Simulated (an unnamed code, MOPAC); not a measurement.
Process, species as SMILES: [SeH]C1CCCC1 [cyclopentaneselenol] + 6 [H][H] (H2) -> 5 C (CH4) + [SeH2] (H2Se)

Property: energy of full hydrogenation (enthalpy at 298 K), in kcal/mol. Set-up: LANL2DZ with its own core potentials from Na on; six Cartesian d functions in 6-31G* and its kin unless marked 5d; no dispersion term unless named; PM7 with its own dispersion and hydrogen-bond terms; spin-orbit terms left out; non-relativistic. First-principles rows: single points at B3LYP-D3(BJ) geometries (unnamed code), with unscaled harmonic terms from B3LYP/6-31G* (LANL2DZ past Ar) (unnamed code) at its own minima. Semi-empirical rows: MOPAC heats of formation at their own minima for 298 K.

```
level                                     program  energy of full hydrogenation (enthalpy at 298 K) (kcal/mol)
---------------------------------  --------------  -----------------------------------------------------------
AM1                                         MOPAC                                                         18.7
PM7                                         MOPAC                                                        131.0
PBE/STO-3G                                unnamed                                                        -67.9
PBE/LANL2DZ                               unnamed                                                        -94.4
B3LYP/6-31G                               unnamed                                                        -94.9
B3LYP/6-31G*                              unnamed                                                        -93.0
B3LYP/6-31G* with LANL2DZ past Ar         unnamed                                                        -90.3
PBE0/6-31G*                               unnamed                                                        -88.9
B3LYP-D3(BJ)/def2-TZVPD           unnamed + dftd3                                                        -84.8
wB97M-V/def2-TZVPD                        unnamed                                                        -82.1
wB97X-V/def2-TZVPD                        unnamed                                                        -81.7
```

No value to compare with is used here. The 8 habitual levels span -94.9 (B3LYP/6-31G) to 131.0 kcal/mol (PM7); B3LYP-D3(BJ)/def2-TZVPD gives -84.8.

The levels are drawn from those run, B3LYP/6-31G* more often than the rest, none by its result; left out are runs that failed, that the program found above a lower state of the same kind, or whose <S^2> lies over 0.5 above the pure value.
